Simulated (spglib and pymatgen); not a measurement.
**Ca$_{4}$Bi$_{2}$O: one structure**

A powder of Ca4Bi2O is tetragonal.

Simulated powder pattern, Cu Kα, λ = 1.54184 Å (kinematic, ideal powder, no thermal factors, no anomalous dispersion; the 18 strongest lines at most, above 1 %, up to 2θ = 90°):

```
2θ (°)  I/Imax (%)
------  ----------
19.43           62
21.49           34
24.73           80
26.52           72
28.67           23
32.48           20
34.39          100
37.86           56
42.74           26
42.89           18
43.94           23
45.75           33
50.72           22
54.61           19
58.40           22
62.60           16
66.15           30
77.81           15
```

Question: Index the lines and give the lattice centring and cell parameters.

Answer: Centring I, a = b = 4.7532 Å, c = 16.5379 Å, α = β = γ = 90.00°. Lines: 19.43° (101), 21.49° (004), 24.73° (103), 26.52° (110), 28.67° (112), 32.48° (006), 34.39° (114), 37.86° (200), 42.74° (107), 42.89° (211), 43.94° (204), 45.75° (213), 50.72° (206), 54.61° (220), 58.40° (217), 62.60° (1 1 10), 66.15° (314), 77.81° (2 1 11). The structure behind the pattern has space group I4/mmm (No. 139); the lines alone need not fix it.

The structure is the DFT-relaxed one (GGA, GGA+U or r2SCAN) of Materials Project entry mp-551873. (spglib and pymatgen; tolerance 0.01 Å.)
